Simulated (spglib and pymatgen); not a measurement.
```yaml
crystal:
  lattice:
    - [0.00000, 7.59695, 7.59695]
    - [7.59695, 0.00000, 7.59695]
    - [7.59695, 7.59695, 0.00000]
  atoms:
    - { symbol: Ba, position: [0.21082, 0.78918, 0.21082] }
    - { symbol: Ba, position: [0.78918, 0.21082, 0.78918] }
    - { symbol: Ba, position: [0.21082, 0.78918, 0.78918] }
    - { symbol: Ba, position: [0.78918, 0.21082, 0.21082] }
    - { symbol: Ba, position: [0.21082, 0.21082, 0.78918] }
    - { symbol: Ba, position: [0.78918, 0.78918, 0.21082] }
    - { symbol: Mg, position: [0.62304, 0.62304, 0.62304] }
    - { symbol: Mg, position: [0.37696, 0.37696, 0.37696] }
    - { symbol: Mg, position: [0.86912, 0.37696, 0.37696] }
    - { symbol: Mg, position: [0.13088, 0.62304, 0.62304] }
    - { symbol: Mg, position: [0.62304, 0.62304, 0.13088] }
    - { symbol: Mg, position: [0.37696, 0.37696, 0.86912] }
    - { symbol: Mg, position: [0.37696, 0.86912, 0.37696] }
    - { symbol: Mg, position: [0.62304, 0.13088, 0.62304] }
    - { symbol: Mg, position: [0.17748, 0.46756, 0.17748] }
    - { symbol: Mg, position: [0.82252, 0.53244, 0.82252] }
    - { symbol: Mg, position: [0.82252, 0.82252, 0.82252] }
    - { symbol: Mg, position: [0.17748, 0.17748, 0.17748] }
    - { symbol: Mg, position: [0.46756, 0.17748, 0.17748] }
    - { symbol: Mg, position: [0.53244, 0.82252, 0.82252] }
    - { symbol: Mg, position: [0.82252, 0.82252, 0.53244] }
    - { symbol: Mg, position: [0.17748, 0.17748, 0.46756] }
    - { symbol: Mg, position: [0.00000, 0.50000, 0.50000] }
    - { symbol: Mg, position: [0.00000, 0.50000, 0.00000] }
    - { symbol: Mg, position: [0.50000, 0.00000, 0.00000] }
    - { symbol: Mg, position: [0.50000, 0.00000, 0.50000] }
    - { symbol: Mg, position: [0.00000, 0.00000, 0.50000] }
    - { symbol: Mg, position: [0.50000, 0.50000, 0.00000] }
    - { symbol: Mg, position: [0.50000, 0.50000, 0.50000] }
```

Problem. Write the same structure as an XYZ file.

Solution. 
```xyz
29
Lattice="0.0000 7.5969 7.5969 7.5969 0.0000 7.5969 7.5969 7.5969 0.0000" Properties=species:S:1:pos:R:3 pbc="T T T"
Ba     7.5969     3.2032     7.5969
Ba     7.5969    11.9907     7.5969
Ba    11.9907     7.5969     7.5969
Ba     3.2032     7.5969     7.5969
Ba     7.5969     7.5969     3.2032
Ba     7.5969     7.5969    11.9907
Mg     9.4664     9.4664     9.4664
Mg     5.7275     5.7275     5.7275
Mg     5.7275     9.4664     9.4664
Mg     9.4664     5.7275     5.7275
Mg     5.7275     5.7275     9.4664
Mg     9.4664     9.4664     5.7275
Mg     9.4664     5.7275     9.4664
Mg     5.7275     9.4664     5.7275
Mg     4.9003     2.6966     4.9003
Mg    10.2936    12.4973    10.2936
Mg    12.4973    12.4973    12.4973
Mg     2.6966     2.6966     2.6966
Mg     2.6966     4.9003     4.9003
Mg    12.4973    10.2936    10.2936
Mg    10.2936    10.2936    12.4973
Mg     4.9003     4.9003     2.6966
Mg     7.5969     3.7985     3.7985
Mg     3.7985     0.0000     3.7985
Mg     0.0000     3.7985     3.7985
Mg     3.7985     7.5969     3.7985
Mg     3.7985     3.7985     0.0000
Mg     3.7985     3.7985     7.5969
Mg     7.5969     7.5969     7.5969
```

Structure: Materials Project mp-568512, relaxed with DFT. By spglib and pymatgen, symprec 0.01 Å.
